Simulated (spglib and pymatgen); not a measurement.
YVO$_{4}$ in I4₁/amd

Space group I4₁/amd, origin choice 1 (No. 141); a = b = 7.1347 Å, c = 6.2967 Å, α = β = γ = 90.00°

| atom | site | symmetry | x | y | z |
|---|---|---|---|---|---|
| Y | 4a | -4m2 | 0.0000 | 0.0000 | 0.0000 |
| V | 4b | -4m2 | 0.0000 | 0.0000 | 0.5000 |
| O | 16h | .m. | 0.3154 | 0.0000 | 0.0754 |

### Question
Do the factor-group analysis of the Γ-point phonons.

### Answer
Point group 4/mmm, 12 atoms in the primitive cell, 36 modes. Γ = 2A1g + A2g + 4B1g + B2g + 5Eg + A1u + 4A2u + B1u + 2B2u + 5Eu. Acoustic: A2u + Eu. IR active: 3A2u + 4Eu. Raman active: 2A1g + 4B1g + B2g + 5Eg. Silent: A2g + A1u + B1u + 2B2u. (Labels as in phonopy's character tables, standard setting.)

### Question
Which tensor components does the point group allow?

### Answer
```
Item                                                                                   Result
------------------------  -------------------------------------------------------------------
Point group                                                                             4/mmm
Centre of inversion                                                                       yes
Chiral (Sohncke) group                                                                     no
Spontaneous polarisation                                                            forbidden
Dielectric tensor                                       2 independent; non-zero ε11, ε22, ε33
Piezoelectric tensor                                                                 all zero
Elastic tensor            6 independent; non-zero C11, C12, C13, C22, C23, C33, C44, C55, C66
```

(Cartesian frame: a along x, b in the xy plane; Voigt indices.)

Structure: Materials Project mp-19133, relaxed with DFT. (spglib and pymatgen; tolerance 0.01 Å.)
